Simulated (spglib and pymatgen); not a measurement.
Film: RbSc(MoO4)2, P-3m1 (No. 164), a = b = 5.9060 Å, c = 7.8040 Å, α = β = 90.00°, γ = 120.00°.

Substrate: GaAs, F-43m (No. 216), a = b = c = 5.7502 Å, α = β = γ = 90.00°; face (110).

Find a small coincidence cell for low-index faces of RbSc(MoO4)2 on GaAs (110), and its misfit.

This is not unique; one that fits is lattice matching after Zur and McGill, cells up to 250 Å², about 3 % in length and 1 % in angle, strain as put on the film; geometry alone, chemistry at the interface ignored.

```csv
film face,film meshes,substrate meshes,area (Å²),side 1 (Å),side 2 (Å),angle (°),strain 1 (%),strain 2 (%)
(001),4,5,116.9,5.75,20.33,90.0,-2.6,-0.6
(100),none,–,–,–,–,–,–,–
(110),none,–,–,–,–,–,–,–
(012),none,–,–,–,–,–,–,–
```

GaAs: Structure: Materials Project mp-2534, relaxed with DFT.

Coordinates from mp-1209180 of the Materials Project (computed, not measured). (spglib and pymatgen; tolerance 0.01 Å.)
